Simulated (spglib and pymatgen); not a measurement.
# HoCoB4 in Pbam

Space group Pbam (No. 55); a = 5.8692 Å, b = 11.3718 Å, c = 3.3808 Å, α = 90.00°, β = 90.00°, γ = 90.00°

```
atom  site  symmetry       x       y       z
----  ----  --------  ------  ------  ------
Ho      4h       ..m  0.3731  0.3498  0.5000
Co      4h       ..m  0.3663  0.0888  0.5000
B       4g       ..m  0.1122  0.4536  0.0000
B       4g       ..m  0.1390  0.0327  0.0000
B       4g       ..m  0.0221  0.3097  0.0000
B       4g       ..m  0.2167  0.1842  0.0000
```

Task: How many optical modes are there at Γ, of which symmetry, and which show in IR and Raman spectra?

Result: Point group mmm, 24 atoms in the primitive cell, 72 modes. Γ = 12Ag + 12B1g + 6B2g + 6B3g + 6Au + 6B1u + 12B2u + 12B3u. Acoustic: B1u + B2u + B3u. IR active: 5B1u + 11B2u + 11B3u. Raman active: 12Ag + 12B1g + 6B2g + 6B3g. Silent: 6Au. (Labels as in phonopy's character tables, standard setting.)

Task: Which tensor components does the point group allow?

Result: 
| Property | Result |
|---|---|
| Point group | mmm |
| Centre of inversion | yes |
| Chiral (Sohncke) group | no |
| Spontaneous polarisation | forbidden |
| Dielectric tensor | 3 independent; non-zero ε11, ε22, ε33 |
| Piezoelectric tensor | all zero |
| Elastic tensor | 9 independent; non-zero C11, C12, C13, C22, C23, C33, C44, C55, C66 |

(Cartesian frame: a along x, b in the xy plane; Voigt indices.)

Structure: Materials Project mp-1212117, relaxed with DFT. Worked out with spglib and pymatgen to 0.01 Å.
